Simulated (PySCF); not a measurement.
Gas-phase reaction: 2 CF2 → C2F4

Computed with PySCF and rigid-rotor harmonic-oscillator thermochemistry at 1 bar. The comparison is the NASA 1993 polynomial table, which mixes measured and estimated data. After a fit of one offset per element over all species, the range-separated, M06-2X, PBE0/def2-QZVP and CCSD(T)/def2-TZVPP enthalpies, where run, lie to one side of the table for CF2 (-21 kJ/mol), C2F4 (-34 kJ/mol): a fault of the table's entry, another state or a shared error of the levels is possible; this was not checked at source. † marks an energy on the PBE0/def2-TZVP geometry and frequencies; other levels use their own. MP2 and CCSD(T) freeze the core. 6-31G* has spherical d functions here. All species are closed-shell singlets. B3LYP is the form with VWN-RPA correlation. MP2 isn't extrapolated to the basis-set limit; its ΔH°(298 K) is -312.3 kJ in def2-SVP and -303.2 kJ in def2-TZVPP. CCSD(T) isn't extrapolated to the basis-set limit; its ΔH°(298 K) is -282.4 kJ in def2-SVP and -273.2 kJ in def2-TZVPP. The harmonic model lacks anharmonicity and excited electronic states, which grow with temperature; levels with a mode under 35 cm⁻¹ are left out. The table's entry may be an old estimate for CF2, C2F4 (not checked at source).

| level | ΔH°(298 K), kJ | minus table | ΔG°(800 K), kJ |
|---|---|---|---|
| table | -294.6 | - | -151.0 |
| B3LYP/6-31G* | -304.5 | -9.9 | -160.9 |
| CCSD(T)/def2-TZVPP† | -273.2 | 21.4 | -128.5 |
| MP2/def2-TZVPP† | -303.2 | -8.6 | -158.6 |
| PBE/def2-TZVP† | -308.9 | -14.3 | -164.2 |
| LDA/def2-TZVP† | -384.9 | -90.3 | -240.3 |
